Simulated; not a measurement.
Input (CCSD(T)/aug-cc-pVDZ):

Input for the program:
```yaml
crystal:
  periodic: [false, false, false]
  atoms:
    - {symbol: C, position_ang: [-0.43925231, 0.08121177, 0.15999257]}
    - {symbol: C, position_ang: [0.75576446, -0.13973056, -0.27527846]}
    - {symbol: H, position_ang: [-0.61641144, 0.83013740, 0.92817377]}
    - {symbol: H, position_ang: [-1.28266149, -0.47902467, -0.23645844]}
basis:
  gaussian:
    orbitals: aug-cc-pVDZ
magnetization: {spin_polarized: false}
correlation: {method: ccsd_t, electrons: outside_noble_gas}
output: {forces: true}
```

Output:

```
Functional definition: HF
integrals: 0.04 GiB planned
646 factors; integrals over basis functions are off by at most 8.3e-4 eV
mean field: 0.11 GiB planned
mean field evaluation 1: about -2087.5741 eV, gradient 2.3e1 eV
mean field evaluation 2: about -2087.5743 eV, gradient 2.3e1 eV
mean field evaluation 4: about -2089.1731 eV, gradient 2.6e0 eV
mean field evaluation 8: about -2089.2194 eV, gradient 9.0e-2 eV
mean field evaluation 16: about -2089.2132 eV, gradient 1.0e0 eV
mean field -2089.21944099 eV, -76.7773983327 hartree, gradient 1.3e-6 eV, S^2 0.000000; 0 other end points of the search recorded, 0 dependent functions left out; unrestricted orbitals would lower it
2 core orbitals not correlated
reference -2089.21944099 eV, -76.7773983327 hartree; 5, 5 occupied and 57, 57 virtual orbitals, 646 factors
densities: 0.17 GiB planned
second order -6.47410655 eV of doubles, -0.00000000 eV of singles
coupled cluster: 0.14 GiB planned
cycle   1  -6.97546872 eV  change   -5.0e-1 eV  update   7.4e-2
cycle   2  -7.24773935 eV  change   -2.7e-1 eV  update   2.8e-2
cycle   3  -7.31078529 eV  change   -6.3e-2 eV  update   1.3e-2
cycle   4  -7.30959818 eV  change    1.2e-3 eV  update   4.0e-3
cycle   5  -7.30936839 eV  change    2.3e-4 eV  update   1.4e-3
cycle   6  -7.30953773 eV  change   -1.7e-4 eV  update   5.4e-4
cycle   7  -7.30956125 eV  change   -2.4e-5 eV  update   1.6e-4
cycle   8  -7.30959408 eV  change   -3.3e-5 eV  update   5.2e-5
cycle   9  -7.30959281 eV  change    1.3e-6 eV  update   1.7e-5
cycle  10  -7.30959010 eV  change    2.7e-6 eV  update   7.0e-6
cycle  11  -7.30959415 eV  change   -4.0e-6 eV  update   2.6e-6
perturbative correction -0.28978328 eV, -0.0106493390 hartree
the calculation of the forces begins
Total energy: -2096.81881842 eV, -77.0566703019 hartree
Atom 0 at    -0.439252     0.081212     0.159993 Å, force    -1.806727     0.334039     0.658079 eV/Å
Atom 1 at     0.755764    -0.139731    -0.275278 Å, force     2.198637    -0.406498    -0.800828 eV/Å
Atom 2 at    -0.616411     0.830137     0.928174 Å, force    -0.055651     0.311924     0.316633 eV/Å
Atom 3 at    -1.282661    -0.479025    -0.236458 Å, force    -0.336260    -0.239465    -0.173884 eV/Å
Dipole moment:    -0.463656     0.085724     0.168881 e Å
```
